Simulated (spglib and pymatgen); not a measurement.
Simulated powder pattern, Co Kα, λ = 1.79026 Å (kinematic, ideal powder, no thermal factors, no anomalous dispersion; the 14 strongest lines at most, above 1 %, up to 2θ = 90°):

| 2θ (°) | I/Imax (%) |
|---|---|
| 23.46 | 23 |
| 27.15 | 2.5 |
| 38.77 | 2.0 |
| 45.81 | 12 |
| 47.97 | 100 |
| 55.99 | 47 |
| 61.53 | 4.9 |
| 75.15 | 3.7 |
| 83.19 | 30 |
| 87.94 | 3.8 |

Q: Pick the candidate that matches the pattern.
(A) ZnS, P3m1 (No. 156), a = b = 3.8051 Å, c = 24.9159 Å, α = β = 90.00°, γ = 120.00°
(B) ZnO, P6₃mc (No. 186), a = b = 3.2373 Å, c = 5.2221 Å, α = β = 90.00°, γ = 120.00°
(C) ZnS, P6₃mc (No. 186), a = b = 3.8058 Å, c = 6.2380 Å, α = β = 90.00°, γ = 120.00°
(D) Zn6Mo, Fm-3m (No. 225), a = b = c = 7.6274 Å, α = β = γ = 90.00°

A: D, Zn6Mo, Fm-3m (No. 225), a = b = c = 7.6274 Å, α = β = γ = 90.00°

Other candidates: ZnO, DFT-relaxed, Materials Project mp-2133; ZnS, DFT-relaxed, Materials Project mp-556395; ZnS, DFT-relaxed, Materials Project mp-560588.

The structure is the DFT-relaxed one (GGA, GGA+U or r2SCAN) of Materials Project entry mp-972048. By spglib and pymatgen, symprec 0.01 Å.
